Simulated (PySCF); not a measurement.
Gas-phase reaction: 2 GaH₂Cl + C₃H₈ → 2 GaCl + 3 CH₄

Method: PySCF energies plus ideal-gas RRHO corrections (1 bar). † marks an energy on the PBE0/def2-TZVP geometry and frequencies. MP2 freezes the core. All species are closed-shell singlets. Ga: all electrons, no relativistic terms. GaH₂Cl: computed as isolated molecules; such fragments, hydroxides, amides, oligomers or adducts are transient or little studied in the gas. MP2 isn't extrapolated to the basis-set limit.

```
level              ΔH°(298 K), kJ
-----------------  --------------
BLYP/def2-TZVP†                 …
HF/def2-TZVP†                   …
M06-2X/def2-TZVP†            -115
MP2/def2-SVP†                 -61
LDA/def2-TZVP†                -54
```

**Question.** What belongs in the gaps?

**Answer.** 
- BLYP/def2-TZVP†, ΔH°(298 K), kJ: -204
- HF/def2-TZVP†, ΔH°(298 K), kJ: -125
